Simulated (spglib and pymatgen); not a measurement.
CsLi₂Br₃ in Immm

Space group Immm (No. 71); a = 4.6636 Å, b = 5.6443 Å, c = 13.2264 Å, α = 90.00°, β = 90.00°, γ = 90.00°

```
atom  site  symmetry       x       y       z
----  ----  --------  ------  ------  ------
Cs      2b       mmm  0.5000  0.0000  0.0000
Li      4j       mm2  0.0000  0.5000  0.1913
Br      4i       mm2  0.0000  0.0000  0.2209
Br      2d       mmm  0.0000  0.5000  0.0000
```

In the conventional cell, repeated periodically, the Cs atom at (0.5000, 0.0000, 0.0000) of the first cell is replaced by Sc; no atom relaxes.

### Question
Which space group has the crystal after this change?

### Answer
Orthorhombic, point group mmm (order 8, from 8), Pearson symbol oP12. Sites in one of the equivalent settings:

Space group Pmmm (No. 47); a = 4.6636 Å, b = 5.6443 Å, c = 13.2264 Å, α = β = γ = 90.00°

```tsv
atom	site	symmetry	x	y	z
Sc	1b	mmm	0.5000	0.0000	0.0000
Li	2r	mm2	0.0000	0.5000	0.1913
Li	2s	mm2	0.5000	0.0000	0.3087
Br	2q	mm2	0.0000	0.0000	0.2209
Br	2t	mm2	0.5000	0.5000	0.2791
Br	1e	mmm	0.0000	0.5000	0.0000
Cs	1g	mmm	0.0000	0.5000	0.5000
Br	1d	mmm	0.5000	0.0000	0.5000
```

The structure is the DFT-relaxed one (GGA, GGA+U or r2SCAN) of Materials Project entry mp-606680. Analysis: spglib and pymatgen, 0.01 Å.
